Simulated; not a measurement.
Species: C5H8, SMILES `CC1=C(C)C1` (charge 0, multiplicity 1).

Question: Give a relaxed geometry from B3LYP-D3(BJ)/def2-TZVP.

Answer: the end point of this relaxation (outside a Z-matrix the atoms follow the SMILES, hydrogens last).
Bonded distances (Å): C1–C2 1.473, C1–H6 1.091, C1–H7 1.094, C1–H8 1.094, C2–C3 1.289, C2–C5 1.506, C3–C4 1.473, C3–C5 1.506, C4–H9 1.094, C4–H10 1.094, C4–H11 1.091, C5–H12 1.092, C5–H13 1.092. Angles (°): C2–C1–H6 111.6, C2–C1–H7 110.6, C2–C1–H8 110.6, H6–C1–H7 108.5, H6–C1–H8 108.5, H7–C1–H8 106.9, C1–C2–C3 152.0, C1–C2–C5 143.3, C3–C2–C5 64.6, C2–C3–C4 152.0, C2–C3–C5 64.6, C4–C3–C5 143.3, C3–C4–H9 110.6, C3–C4–H10 110.6, C3–C4–H11 111.6, H9–C4–H10 106.9, H9–C4–H11 108.5, H10–C4–H11 108.5, C2–C5–C3 50.7, C2–C5–H12 119.8, C2–C5–H13 119.8, C3–C5–H12 119.8, C3–C5–H13 119.8, H12–C5–H13 113.2.
